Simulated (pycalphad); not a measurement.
CALPHAD calculation (pycalphad, COST 507 light-alloy database (1999)), 1 atm. These are 1990s assessments: newer ones move some temperatures and phases. Phase fractions are per mole of atoms. Kinetics are ignored, which matters at the lower temperatures.

**Question.** Give the equilibrium state of Zn-65.76Cu (wt.%) at 370 K.

**Answer.** FCC_A1, fraction 0.796, with 68.4 Cu wt.%; BCC_B2, fraction 0.204, with 55.7 Cu wt.%.

**Question.** Give the equilibrium state of Zn-65.76Cu (wt.%) at 1130 K.

**Answer.** FCC_A1, fraction 0.868, with 66.3 Cu wt.%; BCC_A2, fraction 0.132, with 62.4 Cu wt.%.

FCC_A1 is fcc; BCC_A2 is bcc; BCC_B2 is ordered bcc (B2).
